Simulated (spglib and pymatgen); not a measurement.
TmB4Ru: one structure

```
CELL_PARAMETERS angstrom
      5.90902     0.00000     0.00000
      0.00000    11.42360     0.00000
      0.00000     0.00000     3.52098
ATOMIC_POSITIONS crystal
  Tm 0.12914 0.14989 0.50000
  Tm 0.87086 0.85011 0.50000
  Tm 0.62914 0.35011 0.50000
  Tm 0.37086 0.64989 0.50000
  B  0.47643 0.19228 0.00000
  B  0.52357 0.80772 0.00000
  B  0.97643 0.30772 0.00000
  B  0.02357 0.69228 0.00000
  B  0.29045 0.31428 0.00000
  B  0.70955 0.68572 0.00000
  B  0.79045 0.18572 0.00000
  B  0.20955 0.81428 0.00000
  B  0.36444 0.47004 0.00000
  B  0.63556 0.52996 0.00000
  B  0.86444 0.02996 0.00000
  B  0.13556 0.97004 0.00000
  B  0.38739 0.04717 0.00000
  B  0.61261 0.95283 0.00000
  B  0.88739 0.45283 0.00000
  B  0.11261 0.54717 0.00000
  Ru 0.14093 0.40703 0.50000
  Ru 0.85907 0.59297 0.50000
  Ru 0.64093 0.09297 0.50000
  Ru 0.35907 0.90703 0.50000
```

### Question
Give the reciprocal lattice vectors (with 2π) and the volume of the Brillouin zone.

### Answer
rows in 1/Å:
```
1.0633  0.0000  0.0000
0.0000  0.5500  0.0000
0.0000  0.0000  1.7845
```

Zone volume 1.044 Å⁻³.

### Question
How many irreducible k-points remain of a Γ-centred 8×4×12 mesh, with time reversal?

### Answer
105 of 384.

The structure is the DFT-relaxed one (GGA, GGA+U or r2SCAN) of Materials Project entry mp-971813. Worked out with spglib and pymatgen to 0.01 Å.
